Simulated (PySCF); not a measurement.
Gas-phase reaction: 4 SiH2Cl → 2 SiH2 + SiCl4 + SiH4

Computed with PySCF and rigid-rotor harmonic-oscillator thermochemistry at 1 bar. † marks an energy on the PBE0/def2-TZVP geometry and frequencies; other levels use their own. 6-31G* has spherical d functions here. Open shells (unrestricted): SiH2Cl (multiplicity 2); the rest are closed-shell singlets. B3LYP is the form with VWN-RPA correlation. SiH2Cl: computed as isolated molecules; such fragments, hydroxides, amides, oligomers or adducts are transient or little studied in the gas. The harmonic model lacks anharmonicity and excited electronic states, which grow with temperature; levels with a mode under 35 cm⁻¹ are left out.

ΔH° and ΔS° at 298 K: B3LYP/6-31G* -160 kJ, -98 J/K; B3LYP/def2-TZVP† -162 kJ, -97 J/K; BLYP/def2-TZVP† -158 kJ, -97 J/K; M06-2X/def2-TZVP† -169 kJ, -97 J/K; PBE0/def2-SVP† -149 kJ, -97 J/K.

Q: With the heat capacities included, give log10 K (1 bar) at 600, 1400, 1600, 1800, 2500 K from B3LYP/6-31G*, B3LYP/def2-TZVP†, BLYP/def2-TZVP†, M06-2X/def2-TZVP†, PBE0/def2-SVP†.

A: 
| T (K) | B3LYP/6-31G* | B3LYP/def2-TZVP† | BLYP/def2-TZVP† | M06-2X/def2-TZVP† | PBE0/def2-SVP† |
|---|---|---|---|---|---|
| 600 | 8.9 | 9.1 | 8.8 | 9.7 | 8.0 |
| 1400 | 1.1 | 1.2 | 1.1 | 1.5 | 0.7 |
| 1600 | 0.3 | 0.4 | 0.3 | 0.7 | 0.0 |
| 1800 | -0.2 | -0.1 | -0.2 | 0.1 | -0.5 |
| 2500 | -1.5 | -1.4 | -1.5 | -1.2 | -1.7 |
